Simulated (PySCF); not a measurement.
Gas-phase reaction: GeH₂ + CH₄ = CH₃GeH₃

Energies from PySCF, thermal terms from the rigid-rotor harmonic-oscillator model, ideal gas at 1 bar. † marks an energy on the PBE0/def2-TZVP geometry and frequencies; other levels use their own. All species are closed-shell singlets. Ge: all electrons, no relativistic terms. GeH₂: computed as isolated molecules; such fragments, hydroxides, amides, oligomers or adducts are transient or little studied in the gas.

ωB97X-V/def2-TZVP† gives ΔH°(298 K) = -152 kJ.

**Question.** What do PBE/def2-SVP, ωB97M-V/def2-TZVP†, LDA/def2-TZVP† give?

**Answer.** PBE/def2-SVP: -142 kJ; ωB97M-V/def2-TZVP†: -138 kJ; LDA/def2-TZVP†: -180 kJ. For scale, ΔH°(298 K) is -152 kJ at this level, -138 kJ at ωB97M-V/def2-TZVP†, and runs from -180 to -26 kJ over the 20 levels computed.
